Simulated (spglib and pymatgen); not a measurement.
Simulated powder pattern, Cu Kα, λ = 1.54184 Å (kinematic, ideal powder, no thermal factors, no anomalous dispersion; the 14 strongest lines at most, above 1 %, up to 2θ = 90°):

```tsv
2θ (°)	I/Imax (%)
31.07	100
44.52	73
55.28	25
64.78	12
73.58	32
82.00	25
```

To which candidate does the pattern belong?
A) YN, Fm-3m (No. 225), a = b = c = 4.8967 Å, α = β = γ = 90.00°
B) CdSe, F-43m (No. 216), a = b = c = 6.1405 Å, α = β = γ = 90.00°
C) YSe, Fm-3m (No. 225), a = b = c = 5.7568 Å, α = β = γ = 90.00°
D) BeSe, F-43m (No. 216), a = b = c = 5.1679 Å, α = β = γ = 90.00°

C, YSe, Fm-3m (No. 225), a = b = c = 5.7568 Å, α = β = γ = 90.00°

Other candidates: BeSe, DFT-relaxed, Materials Project mp-1541; YN, DFT-relaxed, Materials Project mp-2114; CdSe, DFT-relaxed, Materials Project mp-2691.

Structure: Materials Project mp-2637, relaxed with DFT. Worked out with spglib and pymatgen to 0.01 Å.
